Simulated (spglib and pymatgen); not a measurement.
Space group Pnma (No. 62); a = 6.899 Å, b = 3.985 Å, c = 7.702 Å, α = β = γ = 90.00°

```json
[
 {"atom": "Ho", "site": "4c", "symmetry": ".m.", "x": "0.0308", "y": "0.2500", "z": "0.6887"},
 {"atom": "P", "site": "4c", "symmetry": ".m.", "x": "0.2490", "y": "0.2500", "z": "0.3777"},
 {"atom": "Pd", "site": "4c", "symmetry": ".m.", "x": "0.1496", "y": "0.2500", "z": "0.0618"}
]
```

In the conventional cell, repeated periodically, the Ho atom at (0.0308, 0.2500, 0.6887) of the first cell is removed; no atom relaxes.

Task: Which space group has the crystal after this change?

Result: Monoclinic, point group m (order 2, from 8), Pearson symbol mP11. (No energy is implied.) Sites in one of the equivalent settings:

Space group Pm (No. 6); a = 6.899 Å, b = 3.985 Å, c = 7.702 Å, α = β = γ = 90.00°

```
atom  site  symmetry       x       y       z
----  ----  --------  ------  ------  ------
Ho      1a         m  0.5308  0.0000  0.8113
Ho      1b         m  0.4692  0.5000  0.1887
Ho      1b         m  0.9692  0.5000  0.3113
P       1a         m  0.7490  0.0000  0.1223
P       1b         m  0.2510  0.5000  0.8777
P       1b         m  0.7510  0.5000  0.6223
P       1a         m  0.2490  0.0000  0.3777
Pd      1a         m  0.6496  0.0000  0.4382
Pd      1b         m  0.3504  0.5000  0.5618
Pd      1b         m  0.8504  0.5000  0.9382
Pd      1a         m  0.1496  0.0000  0.0618
```

Structure: Materials Project mp-1212072, relaxed with DFT. Analysis: spglib and pymatgen, 0.01 Å.
